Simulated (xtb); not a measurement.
Sn(OH)3(SiH3) (H6O3SiSn), SMILES [OH][Sn]([OH])([OH])[SiH3]. All values are semi-empirical tight-binding results from xtb (GFN2-xTB unless named), good for trends rather than for accurate numbers. Coordinates come from a GFN2-xTB optimisation. The structure was generated by enumeration; whether it is a known compound was not checked. The values are those of a single conformer.

For metal compounds this method's bond lengths and energies can be far off.

```json
{
  "point_group_as_xtb_finds_it": "C3",
  "orbital_gap": "3.20 eV",
  "zero_point_energy": "37.1 kcal/mol",
  "G − E(el) at 298.15 K (modified RRHO)": "14.3 kcal/mol"
}
```
